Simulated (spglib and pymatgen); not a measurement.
K11Cd2Sb5 in P-1

```cif
data_Cd4K22Sb10
_chemical_formula_sum 'K22 Cd4 Sb10'
_space_group_name_H-M_alt 'P-1'
_space_group_IT_number 2
_space_group_name_Hall '-P 1'
_cell_length_a 9.97080
_cell_length_b 12.05797
_cell_length_c 12.89075
_cell_angle_alpha 103.557
_cell_angle_beta 97.178
_cell_angle_gamma 107.599
loop_
_space_group_symop_operation_xyz
  'x, y, z'
  '-x, -y, -z'
loop_
_atom_site_label
_atom_site_type_symbol
_atom_site_symmetry_multiplicity
_atom_site_Wyckoff_symbol
_atom_site_fract_x
_atom_site_fract_y
_atom_site_fract_z
_atom_site_occupancy
K1 K 2 i 0.14200 0.42580 0.03710 1
K2 K 2 i 0.69520 0.10600 0.22370 1
K3 K 2 i 0.63340 0.16620 0.53080 1
K4 K 2 i 0.36510 0.32610 0.43960 1
K5 K 2 i 0.20340 0.55770 0.57110 1
K6 K 2 i 0.05020 0.70620 0.26940 1
K7 K 2 i 0.20270 0.07890 0.57040 1
K8 K 2 i 0.12380 0.90500 0.01690 1
K9 K 2 i 0.41350 0.77290 0.13600 1
K10 K 2 i 0.39260 0.24760 0.14070 1
K11 K 2 i 0.65010 0.58800 0.20970 1
Cd1 Cd 2 i 0.05370 0.04140 0.28140 1
Cd2 Cd 2 i 0.05380 0.37570 0.28500 1
Sb1 Sb 2 i 0.00140 0.76520 0.55520 1
Sb2 Sb 2 i 0.33880 0.54380 0.30790 1
Sb3 Sb 2 i 0.33680 0.02670 0.30020 1
Sb4 Sb 2 i 0.19200 0.14760 0.86550 1
Sb5 Sb 2 i 0.81040 0.36880 0.13490 1
```

Q: Do the factor-group analysis of the Γ-point phonons.

A: Point group -1, 36 atoms in the primitive cell, 108 modes. Γ = 54Ag + 54Au. Acoustic: 3Au. IR active: 51Au. Raman active: 54Ag. Silent: none. (Labels as in phonopy's character tables, standard setting.)

Structure: Materials Project mp-1194660, relaxed with DFT. By spglib and pymatgen, symprec 0.01 Å.
